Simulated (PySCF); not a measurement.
Bonds broken one at a time in the series silaethenyl-X. Gas-phase values, no solvent. One relaxed conformer stands for each flexible species; it need not be the lowest. Strings in code marks are SMILES.

A: radical fragment (`C[CH]C`)
B: radical fragment (`C[CH2]`)
C: whole molecule (`C=[SiH]Br`)

**Question.** Rank these by dipole moment (lowest first), as ωB97X-D3(BJ)/def2-TZVP // PBE0-D3(BJ)/def2-TZVP run with PySCF 2.14.0 gives it.

**Answer.** A (0.22 D), B (0.31 D), C (0.88 D)
